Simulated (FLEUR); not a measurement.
**Several settings converged on HfC (I4mm, 2 atoms in the cell)**

```xyz
2
Lattice="0.0000 2.3316 2.3316 2.3316 0.0000 2.3316 2.3316 2.3316 0.0000" Properties=species:S:1:pos:R:3 pbc="T T T"
Hf     0.0000     0.0000     0.0500
C      2.3316     2.3316     2.3316
```

Base method: LDA (Vosko-Wilk-Nusair), all-electron FLAPW (FLEUR), scalar-relativistic valence in FLEUR.

Base settings: Kmax = 4.5 1/bohr; GmaxXC = 22.5 1/bohr; xcFunctional = vwn; jspins = 1; l_soc = F; mode = hist; fermiSmearingEnergy = 0.00367493 Htr; mesh (inpgen div1-3) = 6 6 6; inpgen gamma flag = true; Gmax = 22.5 1/bohr.

**The k-point mesh at a smearing width of 0.02 eV**

In this ladder: fermiSmearingEnergy = 0.00073499 Htr. Moved along: kpt_gamma.

```tsv
kpt_div	free energy less the last step's (meV/atom)	largest difference of a force vector from the last step's (eV/Å)
4 4 4	32.03	0.097
6 6 6	5.46	0.027
9 9 9	1.73	0.038
16 16 16	0.00	0.000
```

Coarsest kpt_div that holds the forces within 0.02 eV/Å: not settled: the last two steps still differ by 0.038 eV/Å, over half the tolerance, so the ladder does not show it.

Coarsest kpt_div that holds the free energy within 5 meV/atom of the last step, with all finer ones: 9 9 9; the step before is off by 5.5 meV/atom.

**The k-point mesh at a smearing width of 0.3 eV**

In this ladder: fermiSmearingEnergy = 0.0110248 Htr. Moved along: kpt_gamma.

| kpt_div | free energy less the last step's (meV/atom) |
|---|---|
| 4 4 4 | 14.40 |
| 6 6 6 | 3.42 |
| 9 9 9 | 0.38 |
| 16 16 16 | 0.00 |

Coarsest kpt_div that holds the free energy within 1 meV/atom of the last step, with all finer ones: 9 9 9; the step before is off by 3.4 meV/atom.

On the base run: the starting cell has typed, rounded lattice constants, without a prior relaxation at this level. Its lattice was rescaled by up to half a per cent. One atom was moved a little off its site on purpose. Values depend on the basis (sphere radii, cutoffs, local orbitals), which need not be converged.
